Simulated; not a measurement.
Li2S (antifluorite type), cell Li64S32, started from the crystal [in the run: it stayed crystalline; mean temperature 809 K (target 820 K); density 1.51 g/cm³, volume +8 % from the start crystal's; Γ point only, which a denser mesh shifts by 0.0 GPa in pressure and 0.00 eV/Å in forces]. 

Sketch as numbers the mass-weighted velocity spectrum (vibrational or phonon density of states, unit area over THz) that PBE gives.


| f (THz) | total | Li | S |
|---|---|---|---|
| 0.4 | 0.001 | 0.000 | 0.000 |
| 1.3 | 0.003 | 0.002 | 0.001 |
| 2.3 | 0.016 | 0.009 | 0.007 |
| 3.3 | 0.061 | 0.022 | 0.039 |
| 4.3 | 0.10 | 0.032 | 0.069 |
| 5.2 | 0.098 | 0.033 | 0.066 |
| 6.2 | 0.13 | 0.047 | 0.079 |
| 7.2 | 0.11 | 0.070 | 0.038 |
| 8.1 | 0.11 | 0.095 | 0.016 |
| 9.1 | 0.099 | 0.091 | 0.008 |
| 10.1 | 0.084 | 0.079 | 0.005 |
| 11.1 | 0.054 | 0.051 | 0.004 |
| 12.0 | 0.044 | 0.041 | 0.003 |
| 13.0 | 0.039 | 0.036 | 0.003 |
| 14.0 | 0.031 | 0.029 | 0.002 |
| 14.9 | 0.016 | 0.015 | 0.001 |
| 15.9 | 0.010 | 0.009 | 0.001 |
| 16.9 | 0.007 | 0.007 | 0.001 |
| 17.9 | 0.005 | 0.004 | 0.001 |
| 18.8 | 0.004 | 0.003 | 0.000 |
| 19.8 | 0.003 | 0.002 | 0.000 |
| 20.8 | 0.002 | 0.002 | 0.000 |
| 21.8 | 0.001 | 0.001 | 0.000 |
| 22.7 | 0.001 | 0.001 | 0.000 |
| 23.7 | 0.001 | 0.001 | 0.000 |
Each row is the mean over a bin 1.0 THz wide; the run resolves 0.8 THz. So small a cell holds few wavevectors, so the spectrum is spikier than the bulk's.
